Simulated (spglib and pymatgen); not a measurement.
Simulated powder pattern, Cu Kα, λ = 1.54184 Å (kinematic, ideal powder, no thermal factors, no anomalous dispersion; the 14 strongest lines at most, above 1 %, up to 2θ = 90°):

| 2θ (°) | I/Imax (%) |
|---|---|
| 33.96 | 8.4 |
| 39.78 | 29 |
| 40.86 | 100 |
| 44.96 | 30 |
| 48.79 | 28 |
| 51.52 | 14 |
| 59.97 | 7.4 |
| 68.50 | 19 |
| 75.12 | 7.3 |
| 75.84 | 5.7 |
| 80.13 | 12 |
| 81.54 | 5.9 |
| 83.65 | 5.4 |
| 85.75 | 7.9 |

Task: To which candidate does the pattern belong?
(A) Mn3GeC, Pm-3m (No. 221), a = b = c = 3.7934 Å, α = β = γ = 90.00°
(B) Ca(MnGe)2, I4/mmm (No. 139), a = b = 4.2037 Å, c = 10.9567 Å, α = β = γ = 90.00°
(C) Dy(MnGe)2, I4/mmm (No. 139), a = b = 4.0704 Å, c = 10.9661 Å, α = β = γ = 90.00°
(D) Mn3GeC, I4/mcm (No. 140), a = b = 5.2798 Å, c = 8.0642 Å, α = β = γ = 90.00°

Result: D, Mn3GeC, I4/mcm (No. 140), a = b = 5.2798 Å, c = 8.0642 Å, α = β = γ = 90.00°

Other candidates: Dy(MnGe)2, DFT-relaxed, Materials Project mp-21000; Mn3GeC, DFT-relaxed, Materials Project mp-20180; Ca(MnGe)2, DFT-relaxed, Materials Project mp-19824.

Structure: Materials Project mp-22706, relaxed with DFT. Worked out with spglib and pymatgen to 0.01 Å.
